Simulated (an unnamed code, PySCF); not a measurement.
Gas-phase reaction (SMILES): COB(C)C [methoxy(dimethyl)borane] + F (HF) -> CB(C)F + CO (CH4O); hydrogen fluoride cleaves one B-O bond, a model of a ligand-exchange step.

Each molecule is optimised on its own at B3LYP-D3(BJ)/def2-TZVP (unnamed code), one conformer each, not searched for the lowest. Correlated levels leave the core frozen unless marked. No spin-orbit coupling. No relativistic terms. Basis-set limits of correlation are two-point, X^-3; Hartree-Fock from the larger set. [CCSD(T)-MP2]/basis is that difference in the basis named. Thermal terms are rigid-rotor harmonic-oscillator values from B3LYP-D3(BJ) frequencies (unnamed code or PySCF) at 298.15 K and 1 atm. 1 Eh = 627.5095 kcal/mol.

```json
[
 {"species": "COB(C)C", "E, RI-MP2/CBS(aug-cc-pVTZ,aug-cc-pVQZ)+[CCSD(T)-MP2]/aug-cc-pVTZ (unnamed code) (Eh)": "-219.60084", "E, wB97M-V/def2-TZVPD (unnamed code) (Eh)": "-219.83732", "H - E (Eh)": "0.12836"},
 {"species": "F (HF)", "E, RI-MP2/CBS(aug-cc-pVTZ,aug-cc-pVQZ)+[CCSD(T)-MP2]/aug-cc-pVTZ (unnamed code) (Eh)": "-100.39388", "E, wB97M-V/def2-TZVPD (unnamed code) (Eh)": "-100.46200", "H - E (Eh)": "0.01259"},
 {"species": "CB(C)F", "E, RI-MP2/CBS(aug-cc-pVTZ,aug-cc-pVQZ)+[CCSD(T)-MP2]/aug-cc-pVTZ (unnamed code) (Eh)": "-204.38178", "E, wB97M-V/def2-TZVPD (unnamed code) (Eh)": "-204.58652", "H - E (Eh)": "0.08606"},
 {"species": "CO (CH4O)", "E, RI-MP2/CBS(aug-cc-pVTZ,aug-cc-pVQZ)+[CCSD(T)-MP2]/aug-cc-pVTZ (unnamed code) (Eh)": "-115.61566", "E, wB97M-V/def2-TZVPD (unnamed code) (Eh)": "-115.71687", "H - E (Eh)": "0.05533"}
]
```

Question: Work out ΔE and ΔH at 298.15 K at the first level, then ΔH at the second.

Answer: 
1. ΔE = [(-204.38178) + (-115.61566)] - [(-219.60084) + (-100.39388)] = -0.00272 Eh = -1.7 kcal/mol at RI-MP2/CBS(aug-cc-pVTZ,aug-cc-pVQZ)+[CCSD(T)-MP2]/aug-cc-pVTZ.
2. The terms H - E add up to 0.00044 Eh, so ΔH = (-0.00272 + (0.00044))×627.5095 = -1.4 kcal/mol.
3. At wB97M-V/def2-TZVPD the same steps give ΔE = -2.6 and ΔH = -2.3 kcal/mol, a shift of -0.9 from the first level.
4. These values are not checked against measurement here, since the tables used lack a sound gas-phase enthalpy of formation for at least one species.
